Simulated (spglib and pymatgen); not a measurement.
Space group C2/m (No. 12); a = 10.057 Å, b = 4.422 Å, c = 7.205 Å, α = γ = 90.00°, β = 132.90°

| atom | site | symmetry | x | y | z |
|---|---|---|---|---|---|
| Ca | 4i | m | 0.0558 | 0.5000 | 0.3095 |
| Ga | 4i | m | 0.1703 | 0.0000 | 0.1033 |
| Cu | 4i | m | 0.1641 | 0.0000 | 0.7327 |

**Question.** Decompose the zone-centre vibrations into irreducible representations and say which are IR or Raman active.

**Answer.** Point group 2/m, 6 atoms in the primitive cell, 18 modes. Γ = 6Ag + 3Bg + 3Au + 6Bu. Acoustic: Au + 2Bu. IR active: 2Au + 4Bu. Raman active: 6Ag + 3Bg. Silent: none. (Labels as in phonopy's character tables, standard setting.)

The structure is the DFT-relaxed one (GGA, GGA+U or r2SCAN) of Materials Project entry mp-1227096. (spglib and pymatgen; tolerance 0.01 Å.)
